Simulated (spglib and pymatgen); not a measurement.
FeBiO3: one structure

Space group R3m, hexagonal axes (No. 160); a = b = 5.662 Å, c = 7.220 Å, α = β = 90.00°, γ = 120.00°

```csv
atom,site,symmetry,x,y,z
Fe,3a,3m,0.0000,0.0000,0.9508
Bi,3a,3m,0.0000,0.0000,0.5292
O,9b,.m,0.3501,0.1751,0.0824
```

Question: Which reflections appear in the electron diffraction pattern down [001]?

Answer: one of each Friedel pair, out to 0.93 1/Å (kinematic intensities, thin crystal, no double diffraction; above 0.5 % of the strongest):

```tsv
hkl	g (1/Å)	d (Å)	I (%)
2 -1 0	0.353	2.831	100
110	0.353	2.831	100
1 -2 0	0.353	2.831	100
300	0.612	1.635	39
3 -3 0	0.612	1.635	39
030	0.612	1.635	39
4 -2 0	0.706	1.416	74
220	0.706	1.416	74
2 -4 0	0.706	1.416	74
5 -1 0	0.935	1.070	17
5 -4 0	0.935	1.070	17
410	0.935	1.070	17
4 -5 0	0.935	1.070	17
140	0.935	1.070	17
1 -5 0	0.935	1.070	17
```

Coordinates from mp-22949 of the Materials Project (computed, not measured). Worked out with spglib and pymatgen to 0.01 Å.
